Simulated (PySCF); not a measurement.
Donors bound to Ga(H)3. All species are isolated molecules in the gas phase. One relaxed conformer stands for each flexible species; it need not be the lowest. Strings in code marks are SMILES.

All values below come from ωB97X-D3(BJ)/def2-TZVP // PBE0-D3(BJ)/def2-SVP (PySCF). Excitations are Tamm–Dancoff values on a coarser integration grid. The basis has no diffuse functions, so Rydberg states are missing or too high.

| species | S1–T1 gap (TDA) (eV) | S1 oscillator strength |
|---|---|---|
| free base NH3 (`N`) | – | – |
| adduct with H2O ([Ga(H)3(H2O)]) | 0.34 | (withheld) |
| free base H2O (`O`) | – | – |
| adduct with O(CH3)2 ([Ga(H)3(O(CH3)2)]) | (withheld) | 0.004 |
| free base O(CH3)2 (`COC`) | 0.29 | 0.057 |
| adduct with CO ([Ga(H)3(CO)]) | – | 0.000 |
| free base pyridine (`c1ccncc1`) | 0.86 | 0.006 |
| free base CH3CN (`CC#N`) | 1.28 | (withheld) |
| adduct with H2S | 0.48 | 0.000 |
| adduct with CH3OH | 0.37 | (withheld) |
| adduct with S(CH3)2 ([Ga(H)3(S(CH3)2)]) | 0.52 | 0.002 |
| free base S(CH3)2 (`CSC`) | 0.51 | 0.000 |

Problem. Fill in the missing entries.

Solution. 
- adduct with H2O ([Ga(H)3(H2O)]), S1 oscillator strength: 0.003
- adduct with O(CH3)2 ([Ga(H)3(O(CH3)2)]), S1–T1 gap (TDA) (eV): 0.42
- free base CH3CN (`CC#N`), S1 oscillator strength: 0.000
- adduct with CH3OH, S1 oscillator strength: 0.003
